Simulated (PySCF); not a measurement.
Gas-phase reaction: 2 InH + C₄H₁₀ (isobutane) → 2 InCH₃ + C₂H₆

Energies from PySCF (xtb for GFN2), thermal terms from the rigid-rotor harmonic-oscillator model, ideal gas at 1 bar. † marks an energy on the PBE0/def2-TZVP geometry and frequencies; other levels use their own. CCSD(T) freezes the core. All species are closed-shell singlets. In: scalar-relativistic def2 core potential, no spin-orbit coupling. InH, InCH₃: computed as isolated molecules; such fragments, hydroxides, amides, oligomers or adducts are transient or little studied in the gas. CCSD(T) isn't extrapolated to the basis-set limit.

GFN2-xTB gives ΔH°(298 K) = 118 kJ.

Question: What do PBE/def2-SVP, CCSD(T)/def2-SVP†, PBE0/def2-TZVP give?

Answer: PBE/def2-SVP: -25 kJ; CCSD(T)/def2-SVP†: -11 kJ; PBE0/def2-TZVP: -40 kJ. For scale, ΔH°(298 K) is 118 kJ at this level, -34 kJ at ωB97M-V/def2-TZVP†, and runs from -55 to 118 kJ over the 16 levels computed († marks an energy on the PBE0/def2-TZVP geometry).
